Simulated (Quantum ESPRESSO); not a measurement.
# How field gradients follow strain in ZrO2 (P4₂/nmc)

```yaml
crystal:
  lattice:
    - [3.60017, 0.00000, 0.00000]
    - [0.00000, 3.60017, 0.00000]
    - [0.00000, 0.00000, 5.22516]
  atoms:
    - { symbol: Zr, position: [0.00000, 0.00000, 0.00000] }
    - { symbol: Zr, position: [0.50000, 0.50000, 0.50000] }
    - { symbol: O, position: [0.00000, 0.50000, 0.30177] }
    - { symbol: O, position: [0.00000, 0.50000, 0.80177] }
    - { symbol: O, position: [0.50000, 0.00000, 0.19823] }
    - { symbol: O, position: [0.50000, 0.00000, 0.69823] }
```
The cell comes from the Materials Project (a computed structure). It is ZrO2 in P4₂/nmc. Stability against distortions was not tested. The run has no spin polarisation.

Isotropic strain: all lattice vectors are scaled together, so the volume changes by about three times as much; fractional positions kept.

Method: field gradients by the PAW reconstruction of the field gradient on a scalar-relativistic PBE ground state (a modified build of Quantum ESPRESSO, JTH datasets), 22.5 Ha, k-mesh 6×6×5 through Γ. Values are those of the named site's first atom. Cores are frozen. Against all-electron runs on small test molecules, this scheme's |Vzz| missed by −2 to +6 % on O. Zr had no test against all-electron runs. The structure is static (0 K, no zero-point motion).

```csv
lattice scale factor,Vzz Zr (a.u.),Vzz O (a.u.)
0.98,0.603,0.122
1,0.567,0.092
1.02,0.533,0.062
```
